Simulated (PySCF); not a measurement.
Gas-phase reaction: 2 GaCl2 + 2 GaF3 = 3 F2 + 4 GaCl

Computed with PySCF (xtb for GFN2) and rigid-rotor harmonic-oscillator thermochemistry at 1 bar. † marks an energy on the PBE0/def2-TZVP geometry and frequencies; other levels use their own. CCSD(T) freezes the core. Open shells (unrestricted): GaCl2 (multiplicity 2); the rest are closed-shell singlets. GFN2 has no spin-polarisation term. B3LYP is the form with VWN-RPA correlation. Ga: all electrons, no relativistic terms. GaCl2: computed as isolated molecules; such fragments, hydroxides, amides, oligomers or adducts are transient or little studied in the gas. CCSD(T) isn't extrapolated to the basis-set limit.

```
level              ΔH°(298 K), kJ
-----------------  --------------
B3LYP/def2-TZVP†             1709
CCSD(T)/def2-SVP†               ?
GFN2-xTB                     1543
M06-2X/def2-TZVP†            1929
PBE0/def2-SVP†                  ?
PBE0/def2-TZVP                  ?
r2SCAN/def2-TZVP†            1854
LDA/def2-TZVP†                  ?
```

### Question
Some entries are withheld; supply them.

### Answer

- CCSD(T)/def2-SVP†, ΔH°(298 K), kJ: 1833
- PBE0/def2-SVP†, ΔH°(298 K), kJ: 1787
- PBE0/def2-TZVP, ΔH°(298 K), kJ: 1790
- LDA/def2-TZVP†, ΔH°(298 K), kJ: 1804
